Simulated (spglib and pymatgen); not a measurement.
Film: PrGeRu, P4/nmm, origin choice 1 (No. 129), a = b = 4.3169 Å, c = 6.9430 Å, α = β = γ = 90.00°.

Substrate: TiO2, P4₂/mnm (No. 136), a = b = 4.5998 Å, c = 2.9592 Å, α = β = γ = 90.00°; face (110).

Q: Find a small coincidence cell for low-index faces of PrGeRu on TiO2 (110), and its misfit.

A: One answer among several that fit: lattice matching after Zur and McGill, cells up to 250 Å², about 3 % in length and 1 % in angle, strain as put on the film; geometry alone, chemistry at the interface ignored.

| film face | film meshes | substrate meshes | area (Å²) | side 1 (Å) | side 2 (Å) | angle (°) | strain 1 (%) | strain 2 (%) |
|---|---|---|---|---|---|---|---|---|
| (001) | 6 | 6 | 115.5 | 8.88 | 13.01 | 90.0 | +2.8 | +0.5 |
| (100) | none | – | – | – | – | – | – | – |
| (110) | none | – | – | – | – | – | – | – |
| (101) | 6 | 11 | 211.8 | 8.79 | 24.46 | 79.8 | +1.9 | -1.8 |

TiO2: Coordinates from mp-2657 of the Materials Project (computed, not measured).

The structure is the DFT-relaxed one (GGA, GGA+U or r2SCAN) of Materials Project entry mp-978090. By spglib and pymatgen, symprec 0.01 Å.
